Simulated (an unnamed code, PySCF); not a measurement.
Gas-phase reaction in SMILES: CC(C)CN -> CC(C)C[NH] + H atom (the H-N bond at the site shown breaks; other sites are not compared here)
Structures are relaxed separately at B3LYP-D3(BJ)/def2-TZVP in the unnamed code, one conformer each, not searched for the lowest. Frequencies are from the unnamed code or PySCF.
Geometry of the first species:
```xyz
16

C     -0.5406     1.4147    -0.4861
C     -0.4370    -0.1024    -0.3421
C     -1.7509    -0.7054     0.1527
C      0.7153    -0.5036     0.5818
N      2.0085    -0.0695     0.0502
H      0.4089     1.8407    -0.8072
H     -0.8069     1.8704     0.4723
H     -1.3112     1.6883    -1.2100
H     -0.2218    -0.5262    -1.3321
H     -1.6958    -1.7945     0.2146
H     -2.5765    -0.4477    -0.5132
H     -1.9992    -0.3262     1.1481
H      0.6618    -1.5880     0.7602
H      0.5734    -0.0179     1.5525
H      2.2373    -0.5890    -0.7901
H      2.7505    -0.2429     0.7170
```
Charge 0, spin multiplicity 1.

Wanted: bond dissociation energy (0 K, with B3LYP-D3(BJ) harmonic zero-point energies), in kcal/mol. Correlated levels leave the core frozen unless marked. Open shells are spin-unrestricted. Spin-orbit coupling is left out. No relativistic terms. CBS(X,Y): correlation extrapolated as X^-3; Hartree-Fock from the larger set.

Level to compare with: CCSD(T)/CBS(cc-pVTZ,cc-pVQZ) (unnamed code), 98.0 kcal/mol. It is a level with limits of its own, and the differences hold the functionals' basis error too.

Problem. Rank these functionals by how close they come to CCSD(T)/CBS(cc-pVTZ,cc-pVQZ), closest first: r2SCAN/def2-TZVPD (unnamed code); wB97X-V/def2-TZVPD (unnamed code); PBE/def2-TZVPD (unnamed code).

Solution. wB97X-V/def2-TZVPD (range-separated hybrid with VV10, 95.2 kcal/mol, difference -2.8), PBE/def2-TZVPD (GGA, 92.8 kcal/mol, difference -5.2), r2SCAN/def2-TZVPD (meta-GGA, 91.1 kcal/mol, difference -6.9)
